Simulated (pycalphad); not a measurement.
Computed with pycalphad from the COST 507 light-alloy database (1999), at 1 atm. The database dates from 1999; later assessments differ in places, in temperatures and in the compounds included. Phase fractions are per mole of atoms. Kinetics are ignored, which matters at the lower temperatures.

### Question
Give the equilibrium state of Ti-93.92W (wt.%) at 3150 K.

### Answer
bcc, fraction 0.749, with 97.2 W wt.%; liquid, fraction 0.251, with 79.5 W wt.%.

### Question
Give the equilibrium state of Ti-93.92W (wt.%) at 550 K.

### Answer
bcc, fraction 0.944, with 95.6 W wt.%; hcp, fraction 0.056, with <0.01 W wt.%.
